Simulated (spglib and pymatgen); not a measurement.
# Zr3ZnCu2: a form to analyse

Zr₃ZnCu₂: cubic, a = 11.9619 Å, b = 11.9619 Å, c = 11.9619 Å, α = 90.00°, β = 90.00°, γ = 90.00°.

### Question
Compute d for (1 -2 1) and (3 2 -2) and their interplanar angle.

### Answer
d(1 -2 1) = 4.883 Å, d(3 2 -2) = 2.901 Å, angle between normals 107.3°; both lie in the zone [258].

### Question
Compute d for (1 -1 2) and (3 2 -2) and their interplanar angle.

### Answer
d(1 -1 2) = 4.883 Å, d(3 2 -2) = 2.901 Å, angle between normals 107.3°; both lie in the zone [-2 8 5].

### Question
Give the spacings of the planes (111) and (2 -1 1) and the angle between them.

### Answer
d(111) = 6.906 Å, d(2 -1 1) = 4.883 Å, angle between normals 61.9°; both lie in the zone [2 1 -3].

Coordinates from mp-1192282 of the Materials Project (computed, not measured). Analysis: spglib and pymatgen, 0.01 Å.
